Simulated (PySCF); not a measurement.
Gas-phase reaction: P2 + 4 H → 2 PH2

Computed with PySCF (xtb for GFN2) and rigid-rotor harmonic-oscillator thermochemistry at 1 bar. † marks an energy on the PBE0/def2-TZVP geometry and frequencies; other levels use their own. Open shells (unrestricted): H (multiplicity 2), PH2 (multiplicity 2); the rest are closed-shell singlets. GFN2 has no spin-polarisation term. B3LYP is the form with VWN-RPA correlation. PH2: computed as isolated molecules; such fragments, hydroxides, amides, oligomers or adducts are transient or little studied in the gas. The harmonic model lacks anharmonicity and excited electronic states, which grow with temperature; levels with a mode under 35 cm⁻¹ are left out.

ΔH° and ΔS° at 298 K: B3LYP/def2-TZVP† -788 kJ, -251 J/K; GFN2-xTB -921 kJ, -253 J/K; HF/def2-TZVP† -693 kJ, -251 J/K; M06-2X/def2-TZVP† -754 kJ, -251 J/K.

Question: With the heat capacities included, give log10 K (1 bar) at 1000, 1200, 1800, 2000, 2500 K from B3LYP/def2-TZVP†, GFN2-xTB, HF/def2-TZVP†, M06-2X/def2-TZVP†.

Answer: 
```csv
T (K),B3LYP/def2-TZVP†,GFN2-xTB,HF/def2-TZVP†,M06-2X/def2-TZVP†
1000,26.9,33.8,22.0,25.1
1200,19.8,25.6,15.7,18.3
1800,7.9,11.7,5.1,6.9
2000,5.5,8.9,3.0,4.6
2500,1.1,3.8,-0.9,0.4
```
